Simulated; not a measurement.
SiC (wurtzite; 2H polytype), cell Si64C64, with the crystal as the starting point [in the run: it stayed crystalline; mean temperature 284 K (target 300 K)]; MD at a mean temperature of 284 K and a mean pressure of -0.2 GPa, 2.8 ps sampled (in preparation the cell's angles were held), k-points: Γ only, no spin polarisation or spin-orbit coupling.

Prepared at the same level. Nuclei are classical, so zero-point motion is missing. On the run's last frame a denser k-mesh moved the forces by 0.027 eV/Å rms, the static pressure by -0.07 GPa and the free energy by -10 meV/atom, which is about how far such values are converged. Warnings of the run: stress scf threshold loose, symmetry auto disabled.

Problem. Give the first peak of g(C-Si); C-Si-C angle; volume per atom; Si-C-Si angle; first peak of g(Si-Si) at the level r2SCAN.

Solution. 
The first peak of g(C-Si) comes out as 1.89 Å, height 17.0, the C-Si-C angle is mean 109°, spread 2°, most frequent near 110° and the volume per atom is 10.4 Å³. The Si-C-Si angle is mean 109°, spread 2°, most frequent near 110° and the first peak of g(Si-Si) is 3.09 Å, height 15.1.
